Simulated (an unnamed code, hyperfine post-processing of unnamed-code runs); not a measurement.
# Hyperfine shifts in Li2NiSnO4 from spin-polarised DFT, part 2 of 2

Aim: the shifts that the unpaired electrons of Ni give to the NMR lines of 7Li, 119Sn and 17O in Li2NiSnO4 at 330 K.

DFT, r2SCAN, plane-wave PAW, default files, collinear spin, scalar-relativistic.

So far. Step 2 (Saturated spin state): Spin density in the ab plane at fractional z = 0.500, with atoms of Sn and O and Li within 0.2 Å of it.

**3. Spin flips**

Above the ordering point the moments are not free: their couplings set the Weiss constant, which scales every shift. Reversing one ion measures these couplings, and shows at once how much of each shift that ion sends.

The input, input.yaml:

```yaml
crystal:
  lattice:
    - [8.46856214, 0.0, 0.0]
    - [0.0, 4.23428107, 0.0]
    - [-2.11714053, -2.11714053, 4.44836081]
  atoms:
    - { symbol: Sn, position: [0.3750004713, 0.2500007602, 0.5000015204] }
    - { symbol: Sn, position: [0.8750004713, 0.2500007602, 0.5000015204] }
    - { symbol: Ni, position: [-3.699e-07, -3.336e-07, -6.673e-07], spin: -1.7 }
    - { symbol: Ni, position: [0.4999996301, -3.336e-07, -6.673e-07], spin: 1.7 }
    - { symbol: O, position: [0.3816628994, 0.7633256066, 0.5266512133] }
    - { symbol: O, position: [0.8816628994, 0.7633256066, 0.5266512133] }
    - { symbol: O, position: [0.1183371774, 0.2366742052, 0.4733484103] }
    - { symbol: O, position: [0.6183371774, 0.2366742052, 0.4733484103] }
    - { symbol: O, position: [0.4883441375, 0.4766881271, 0.9533762542] }
    - { symbol: O, position: [0.9883441375, 0.4766881271, 0.9533762542] }
    - { symbol: O, position: [0.2616560769, 0.0233127277, 0.0466254554] }
    - { symbol: O, position: [0.7616560769, 0.0233127277, 0.0466254554] }
    - { symbol: Li, position: [0.2500002425, 0.5000005704, 1.1407e-06] }
    - { symbol: Li, position: [0.7500002425, 0.5000005704, 1.1407e-06] }
    - { symbol: Li, position: [0.1249993647, 0.7499983365, 0.499996673] }
    - { symbol: Li, position: [0.6249993647, 0.7499983365, 0.499996673] }
magnetization:
  spin_polarized: true
kpoints:
  mp_grid: { grid: [3, 6, 6] }
scf:
  lower_state_search: "off"
  occupations: { method: fermi_dirac, width: 0.02 }
hamiltonian:
  xc: r2scan
output:
  efg:
    contact_densities: true
    quadrupole_moments_barn: { Ni: 0.162, O: -0.02558, Li: -0.0401 }
  forces: false
```

On the command line:

```
$ dft run input.yaml --threads 4 --pin off --max-ram 8192MiB --backend cpu --events-out ev --progress --plain --runs-dir out
```

The log of the run:

```text
[a pick of lines, long numbers rounded; other set-up, energy and force rows are left out]
[...]
atom   1  Sn V_zz =   -16.970517   η = 0.0079   by run symmetry: allowed
[...]
atom   2  Sn V_zz =   -16.970517   η = 0.0079   by run symmetry: allowed
[...]
atom   3  Ni V_zz =    +0.385759   η = 0.8827   by run symmetry: allowed   C_q = +1.5111 MHz
[...]
atom   4  Ni V_zz =    +0.385759   η = 0.8827   by run symmetry: allowed   C_q = +1.5111 MHz
[...]
atom   5  O  V_zz =    +7.440581   η = 0.5970   by run symmetry: allowed   C_q = -4.6022 MHz
[...]
atom   6  O  V_zz =    +7.440581   η = 0.5970   by run symmetry: allowed   C_q = -4.6022 MHz
[...]
atom   7  O  V_zz =    +7.398520   η = 0.6178   by run symmetry: allowed   C_q = -4.5761 MHz
[...]
atom   8  O  V_zz =    +7.398520   η = 0.6178   by run symmetry: allowed   C_q = -4.5761 MHz
[...]
atom   9  O  V_zz =    -7.326299   η = 0.5324   by run symmetry: allowed   C_q = +4.5315 MHz
[...]
atom  10  O  V_zz =    -7.326299   η = 0.5324   by run symmetry: allowed   C_q = +4.5315 MHz
[...]
atom  11  O  V_zz =    -7.561449   η = 0.4148   by run symmetry: allowed   C_q = +4.6769 MHz
[...]
atom  12  O  V_zz =    -7.561449   η = 0.4148   by run symmetry: allowed   C_q = +4.6769 MHz
[...]
atom  13  Li V_zz =    +0.212149   η = 0.0058   by run symmetry: allowed   C_q = -0.2057 MHz
[...]
atom  14  Li V_zz =    +0.212149   η = 0.0058   by run symmetry: allowed   C_q = -0.2057 MHz
[...]
atom  15  Li V_zz =    +0.136359   η = 0.0092   by run symmetry: allowed   C_q = -0.1322 MHz
[...]
atom  16  Li V_zz =    +0.136359   η = 0.0092   by run symmetry: allowed   C_q = -0.1322 MHz
[...]
```

The job ended after 55 s (4 threads of Arm Neoverse V1, shared host; peak memory 1.3 GiB; 3.6 min of CPU time).

The parallel state has -29145.1413 eV at zero smearing. Each flip reverses one ion with all its periodic images. It gives an energy and, by half the change of the contact field, the share of that set of ions in each shift at 330 K (ppm; atoms of one site can get unlike shares):

| atom reversed | energy (eV) | change (meV) | Li(1) | Li(2) | Sn | O(1) | O(2) |
| --- | --- | --- | --- | --- | --- | --- | --- |
| Ni3 | -29145.2372 | -95.9 | -25 | -74 / -32 | -14300 / -5300 | -140 / 706 / 7880 / 8730 | 509 / 10200 / 10300 / 19900 |

In mean-field theory Θ = ΔE (S + 1) / (6 S k_B): Θ = -371 K. Couplings between an ion and its own images are missing, and in this cell images lie no farther than 1.2 times the shortest distance between magnetic ions, so couplings that may matter are lost and this Θ is not relied on. Θ = 0 is used for the shifts.

**4. The ladder of functionals**

Spin transfer to the ligands hangs on how far the functional delocalises the open shell, so other levels show how much the fields depend on it.

Contact fields (T) with all moments parallel; times on 4 threads of Arm Neoverse V1, shared host. Each level takes the cutoff that its files ask for.

| level | moment (μB) | time | Li(1) | Li(2) | Sn | O(1) | O(2) |
| --- | --- | --- | --- | --- | --- | --- | --- |
| r2SCAN | 4.00 | 2.1 min | -0.0184 | -0.0391 | -7.22 | 3.16 | 7.53 |
| PBEsol +U Ni 6.2 eV | 4.00 | 49 s | 0.00368 | -0.0242 | -4.17 | 2.51 | 5.88 |
| LDA +U Ni 4 eV | 4.00 | 52 s | -0.0132 | -0.0310 | -6.68 | 2.71 | 6.70 |

**5. Shifts at temperature**

The shift is δ = B · g μB (S + 1) / (3 k_B (T − Θ)) with g = 2; at 330 K and Θ = 0 K one tesla gives 2714 ppm. The anisotropy is a sum over point dipoles on the Ni ions, scaled alike; on atoms bound to Ni, spin in their own p shell adds an anisotropy that this leaves out.

| site | nucleus | δ_iso (ppm) | with the calculated Θ | reduced anisotropy (ppm) | asymmetry |
| --- | --- | --- | --- | --- | --- |
| Li(1) | 7Li | -50 | -24 | -535 | 0.00 |
| Li(2) | 7Li | -106 | -50 | 309 | 0.00 |
| Sn | 119Sn | -19600 | -9230 | 309 | 0.00 |
| O(1) | 17O | 8590 | 4040 | 1050 | 0.00 |
| O(2) | 17O | 20400 | 9620 | 1910 | 0.02 |

The reduced anisotropy is δ_zz − δ_iso, with zz the principal value farthest from δ_iso. The Weiss constant adds its own doubt: exchange couplings from semilocal functionals can miss even their sign, and a Θ lower by 100 K would lower every shift by 23 %.

7Li MAS at 7.05 T (116.7 MHz), 20 kHz, 330 K; contact and dipolar shift alone, no orbital or quadrupolar part; lines under 1.5 % of the strongest are left out. NMR lines, with heights relative to the strongest:

| position (ppm) | label | intensity |
| --- | --- | --- |
| -735.7 | Li(1) -4 | 1.7 |
| -564.3 | Li(1) -3 | 5.6 |
| -449.0 | Li(2) -2 | 2.4 |
| -392.8 | Li(1) -2 | 22 |
| -277.6 | Li(2) -1 | 32 |
| -221.4 | Li(1) -1 | 19 |
| -106.2 | Li(2) centre | 100 |
| -50.0 | Li(1) centre | 42 |
| 65.3 | Li(2) +1 | 18 |
| 121.5 | Li(1) +1 | 58 |
| 236.7 | Li(2) +2 | 8.2 |
| 292.9 | Li(1) +2 | 12 |
| 464.3 | Li(1) +3 | 1.5 |

119Sn MAS at 7.05 T (112.6 MHz), 20 kHz, 330 K; contact and dipolar shift alone, no orbital or quadrupolar part; lines under 1.5 % of the strongest are left out. Lines of the NMR spectrum (strongest = 100):

| position (ppm) | label | intensity |
| --- | --- | --- |
| -19953.5 | Sn -2 | 2.1 |
| -19775.8 | Sn -1 | 29 |
| -19598.2 | Sn centre | 100 |
| -19420.5 | Sn +1 | 17 |
| -19242.8 | Sn +2 | 7.3 |

**6. Summary of results**

```yaml
spin_of_ni: 1.00
weiss_constant_mean_field_rough_not_used: -371 K
7li_contact_shift_at_330_k_theta_0_k: -50, -106 ppm
119sn_contact_shift_at_330_k_theta_0_k: -19600 ppm
17o_contact_shift_at_330_k_theta_0_k: 8590, 20400 ppm
```

In words: At 330 K the Ni moments shift 7Li on Li(1) by -50 ppm, 7Li on Li(2) by -106 ppm, 119Sn on Sn by -19600 ppm, 17O on O(1) by 8590 ppm and 17O on O(2) by 20400 ppm, scaled with a pure Curie law. No measured Weiss constant is at hand, and the one from single flips is too rough to scale with, so the shifts are given for a pure Curie law; the couplings found are strong, so their size is uncertain by a factor of two or more. The flip reverses only 2 of the 4 nearest couplings; if all are alike and farther ones are small, Θ would be near -742 K, and at 330 K every shift would be 0.31 times the value at Θ = 0. The calculated Θ of -371 K would multiply them by 0.47. Over the levels shown that keep the moment, the field at Li(1) runs from -0.0184 T (r2SCAN) to 0.00368 T (PBEsol +U Ni 6.2 eV); among the sites in the table it changes sign at Li(1). On Li(1) the levels differ even in sign, so neither size nor sign of that shift is settled. 2 further runs of this session (trial settings, or flips that did not finish) are not shown. The shift of Li(1) and Li(2) is negative: the spin density at the nucleus is opposite to the Ni moments, the mark of spin polarisation outweighing delocalisation. All this holds only well above the ordering temperature and the strongest exchange, neither of which is computed. The orbital (chemical) shift and the pseudocontact shift from g anisotropy are not included. g = 2 is used; Ni²⁺ has g near 2.2, which would raise the shifts by about a tenth. Couplings this strong may order the moments above this temperature, where no paramagnetic shift is seen. For anions bound to the magnetic ion the point-dipole anisotropy lacks the spin in their own p orbitals, and their lines are broad and relax fast. The dipole sum is for a spherical crystallite; bulk susceptibility, which broadens real lines, and quadrupolar couplings are left out.

[Logs are printed without paths, hosts, clocks, repeated set-up lines and the standing remarks that a program may print on its own settings, such as how far it seeks lower states.]

[Hosts, paths, dates, database ids (printed as entryN), source tags and the programs' standing remarks are cut or masked in the printed files.]
